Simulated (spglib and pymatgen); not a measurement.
# EuGePd₂ in Pnma

Space group Pnma (No. 62); a = 7.723 Å, b = 6.999 Å, c = 5.738 Å, α = β = γ = 90.00°

```csv
atom,site,symmetry,x,y,z
Eu,4c,.m.,0.0278,0.2500,0.1389
Ge,4c,.m.,0.1276,0.7500,0.3569
Pd,8d,1,0.1682,0.0543,0.5949
```

**Question.** Expand the sites to the full conventional cell.

**Answer.** 16 atoms, in fractional coordinates:

| atom | x | y | z |
|---|---|---|---|
| Eu | 0.0278 | 0.2500 | 0.1389 |
| Eu | 0.4722 | 0.7500 | 0.6389 |
| Eu | 0.5278 | 0.2500 | 0.3611 |
| Eu | 0.9722 | 0.7500 | 0.8611 |
| Ge | 0.1276 | 0.7500 | 0.3569 |
| Ge | 0.3724 | 0.2500 | 0.8569 |
| Ge | 0.6276 | 0.7500 | 0.1431 |
| Ge | 0.8724 | 0.2500 | 0.6431 |
| Pd | 0.1682 | 0.0543 | 0.5949 |
| Pd | 0.1682 | 0.4457 | 0.5949 |
| Pd | 0.3318 | 0.5543 | 0.0949 |
| Pd | 0.3318 | 0.9457 | 0.0949 |
| Pd | 0.6682 | 0.0543 | 0.9051 |
| Pd | 0.6682 | 0.4457 | 0.9051 |
| Pd | 0.8318 | 0.5543 | 0.4051 |
| Pd | 0.8318 | 0.9457 | 0.4051 |

Structure: Materials Project mp-1188312, relaxed with DFT. (spglib and pymatgen; tolerance 0.01 Å.)
